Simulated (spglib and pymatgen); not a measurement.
```cif
data_Ga6Ni9Tb3
_chemical_formula_sum 'Tb3 Ga6 Ni9'
_space_group_name_H-M_alt 'P-62m'
_space_group_IT_number 189
_space_group_name_Hall 'P -6 -2'
_cell_length_a 8.71439
_cell_length_b 8.71439
_cell_length_c 4.04206
_cell_angle_alpha 90.000
_cell_angle_beta 90.000
_cell_angle_gamma 120.000
loop_
_atom_site_label
_atom_site_type_symbol
_atom_site_symmetry_multiplicity
_atom_site_Wyckoff_symbol
_atom_site_fract_x
_atom_site_fract_y
_atom_site_fract_z
_atom_site_occupancy
Tb1 Tb 2 d 0.33333 0.66667 0.50000 1
Tb2 Tb 1 a 0.00000 0.00000 0.00000 1
Ga1 Ga 3 g 0.27149 0.27149 0.50000 1
Ga2 Ga 3 f 0.00000 0.47737 0.00000 1
Ni1 Ni 6 j 0.20200 0.37335 0.00000 1
Ni2 Ni 3 g 0.70978 0.70978 0.50000 1
```

Problem. Compute the powder pattern for Cu Kα radiation (λ = 1.54184 Å).

Solution. Simulated powder pattern, Cu Kα, λ = 1.54184 Å (kinematic, ideal powder, no thermal factors, no anomalous dispersion; the 30 strongest lines at most, above 1 %, up to 2θ = 90°):

```tsv
2θ (°)	d (Å)	I/Imax (%)	hkl
24.99	3.563	18	(1 0 -1 1)
30.16	2.963	11	(1 1 -2 1)
32.46	2.758	72	(2 0 -2 1)
35.69	2.516	41	(3 0 -3 0)
38.63	2.331	100	(2 1 -3 1)
41.45	2.179	58	(2 2 -4 0)
42.32	2.136	65	(3 0 -3 1)
44.85	2.021	50	(0002)
47.40	1.918	29	(2 2 -4 1)
48.23	1.887	8.4	(4 0 -4 0)
49.01	1.859	6.0	(3 1 -4 1)
52.88	1.731	9.4	(3 2 -5 0)
55.82	1.647	6.7	(4 1 -5 0)
57.95	1.592	14	(3 2 -5 1)
58.59	1.576	19	(3 0 -3 2)
60.73	1.525	7.5	(4 1 -5 1)
62.71	1.482	33	(2 2 -4 2)
64.12	1.452	5.5	(3 3 -6 0)
66.08	1.414	17	(5 0 -5 1)
67.97	1.379	5.8	(4 0 -4 2)
69.95	1.345	16	(4 2 -6 1)
71.79	1.315	7.0	(3 2 -5 2)
73.72	1.285	16	(5 1 -6 1)
74.29	1.277	5.9	(4 1 -5 2)
74.83	1.269	6.4	(2 0 -2 3)
75.60	1.258	9.7	(6 0 -6 0)
76.83	1.241	5.7	(4 3 -7 0)
78.51	1.218	12	(2 1 -3 3)
80.94	1.188	8.9	(3 0 -3 3)
81.63	1.179	5.7	(3 3 -6 2)
```

Coordinates from mp-1217547 of the Materials Project (computed, not measured). Worked out with spglib and pymatgen to 0.01 Å.
